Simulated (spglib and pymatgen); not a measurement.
Space group P4/nmm, origin choice 1 (No. 129); a = 4.0753 Å, b = 4.0753 Å, c = 8.3524 Å, α = 90.00°, β = 90.00°, γ = 90.00°

| atom | site | symmetry | x | y | z |
|---|---|---|---|---|---|
| Pr | 2c | 4mm | 0.5000 | 0.0000 | 0.1434 |
| P | 2c | 4mm | 0.0000 | 0.5000 | 0.3583 |
| Os | 2b | -4m2 | 0.5000 | 0.5000 | 0.5000 |
| O | 2a | -4m2 | 0.0000 | 0.0000 | 0.0000 |

The cell is strained by -2 % along [001]; perpendicular directions and fractional coordinates are kept.

Task: What space group results, and how do the sites split?

Result: Tetragonal, point group 4/mmm (order 16, from 16), Pearson symbol tP8. Geometry alone; nothing is said of energy. Sites in one of the equivalent settings:

Space group P4/nmm, origin choice 1 (No. 129); a = 4.075 Å, b = 4.075 Å, c = 8.185 Å, α = 90.00°, β = 90.00°, γ = 90.00°

| atom | site | symmetry | x | y | z |
|---|---|---|---|---|---|
| Pr | 2c | 4mm | 0.5000 | 0.0000 | 0.1434 |
| P | 2c | 4mm | 0.0000 | 0.5000 | 0.3583 |
| Os | 2b | -4m2 | 0.5000 | 0.5000 | 0.5000 |
| O | 2a | -4m2 | 0.0000 | 0.0000 | 0.0000 |

The structure is the DFT-relaxed one (GGA, GGA+U or r2SCAN) of Materials Project entry mp-1080083. (spglib and pymatgen; tolerance 0.01 Å.)
